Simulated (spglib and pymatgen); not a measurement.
Space group Fm-3m (No. 225); a = b = c = 6.2858 Å, α = β = γ = 90.00°

```csv
atom,site,symmetry,x,y,z
Ho,4a,m-3m,0.0000,0.0000,0.0000
Bi,4b,m-3m,0.5000,0.5000,0.5000
```

**Question.** Which lines does a powder of this crystal give with Cu Kα radiation (λ = 1.54184 Å)?

**Answer.** Simulated powder pattern, Cu Kα, λ = 1.54184 Å (kinematic, ideal powder, no thermal factors, no anomalous dispersion; the 30 strongest lines at most, above 1 %, up to 2θ = 90°):

```csv
2θ (°),I/Imax (%),hkl
24.53,2.5,(111)
28.40,100,(200)
40.59,79,(220)
48.00,1.3,(311)
50.28,29,(222)
58.76,14,(400)
66.53,38,(420)
73.86,28,(422)
87.86,9.4,(440)
```

The structure is the DFT-relaxed one (GGA, GGA+U or r2SCAN) of Materials Project entry mp-22866. Analysis: spglib and pymatgen, 0.01 Å.
